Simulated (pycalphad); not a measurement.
Source of the numbers: pycalphad with the COST 507 light-alloy database (1999); pressure 1 atm. The database dates from 1999; later assessments differ in places, in temperatures and in the compounds included. Phase fractions are per mole of atoms.

Problem. Give the equilibrium state of Zn-76.97Sn (wt.%) at 287 °C.

Solution. liquid, fraction 0.969, with 78.5 Sn wt.%; hcp (Zn), fraction 0.031, with 0.24 Sn wt.%.

Problem. Give the equilibrium state of Zn-76.97Sn (wt.%) at 87 °C.

Solution. bct (Sn), fraction 0.650, with 99.85 Sn wt.%; hcp (Zn), fraction 0.350, with <0.01 Sn wt.%.
